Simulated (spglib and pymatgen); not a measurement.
## Dy5BiAu2: a form to analyse

```
CELL_PARAMETERS angstrom
     -4.05340     4.05340     6.53617
      4.05340    -4.05340     6.53617
      4.05340     4.05340    -6.53617
ATOMIC_POSITIONS crystal
  Dy 0.50000 0.50000 0.00000
  Dy 0.00000 0.00000 0.00000
  Dy 0.51476 0.01476 0.80862
  Dy 0.48524 0.98524 0.19138
  Dy 0.01476 0.20614 0.50000
  Dy 0.98524 0.79386 0.50000
  Dy 0.20614 0.70614 0.19138
  Dy 0.79386 0.29386 0.80862
  Dy 0.70614 0.51476 0.50000
  Dy 0.29386 0.48524 0.50000
  Bi 0.25000 0.25000 0.00000
  Bi 0.75000 0.75000 0.00000
  Au 0.13799 0.63799 0.77598
  Au 0.86201 0.36201 0.22402
  Au 0.63799 0.86201 0.50000
  Au 0.36201 0.13799 0.50000
```

Problem. Give the reciprocal lattice vectors (with 2π) and the volume of the Brillouin zone.

Solution. rows in 1/Å:
```
0.0000  0.7751  0.4806
0.7751  0.0000  0.4806
0.7751  0.7751  0.0000
```

Zone volume 0.5775 Å⁻³.

Problem. How many irreducible k-points remain of a Γ-centred 8×8×8 mesh, with time reversal?

Solution. 59 of 512.

Problem. Which high-symmetry points and path would a band plot use?

Solution. This is not unique; one that fits is the path of Hinuma et al. (seekpath, lattice type tI2): Γ–X, X–P, P–N, N–Γ, Γ–M, M–S, S_0–Γ, X–R, G–M.

| point | k1 | k2 | k3 |
|---|---|---|---|
| Γ | 0.0000 | 0.0000 | 0.0000 |
| X | 0.0000 | 0.0000 | 0.5000 |
| P | 0.2500 | 0.2500 | 0.2500 |
| N | 0.0000 | 0.5000 | 0.0000 |
| M | 0.5000 | 0.5000 | -0.5000 |
| S | 0.3461 | 0.6539 | -0.3461 |
| S_0 | -0.3461 | 0.3461 | 0.3461 |
| R | -0.1923 | 0.1923 | 0.5000 |
| G | 0.5000 | 0.5000 | -0.1923 |

Coordinates from mp-1181507 of the Materials Project (computed, not measured). Worked out with spglib and pymatgen to 0.01 Å.
